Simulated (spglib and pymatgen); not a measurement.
## Y$_{5}$BiPd$_{2}$ structure problem

A powder of Y5BiPd2 is tetragonal.

Simulated powder pattern, Ag Kα, λ = 0.560885 Å (kinematic, ideal powder, no thermal factors, no anomalous dispersion; the 18 strongest lines at most, above 1 %, up to 2θ = 30°):

```tsv
2θ (°)	I/Imax (%)
7.46	29
11.02	32
11.57	100
11.62	18
12.47	36
13.00	84
14.90	19
14.94	10
15.23	11
16.04	14
18.42	16
18.79	12
19.86	15
21.72	12
22.50	10
22.92	28
23.07	13
23.34	20
```

**Question.** Assign Miller indices and find the cell.

**Answer.** Centring I, a = 7.8343 Å, b = 7.8343 Å, c = 13.7445 Å, α = 90.00°, β = 90.00°, γ = 90.00°. Lines: 7.46° (112), 11.02° (114), 11.57° (213), 11.62° (220), 12.47° (204), 13.00° (310), 14.90° (215), 14.94° (224), 15.23° (116), 16.04° (314), 18.42° (420), 18.79° (008), 19.86° (334), 21.72° (406), 22.50° (336), 22.92° (318), 23.07° (514), 23.34° (523). The structure behind the pattern has space group I4/mcm (No. 140); the lines alone need not fix it.

Structure: Materials Project mp-1207753, relaxed with DFT. Analysis: spglib and pymatgen, 0.01 Å.
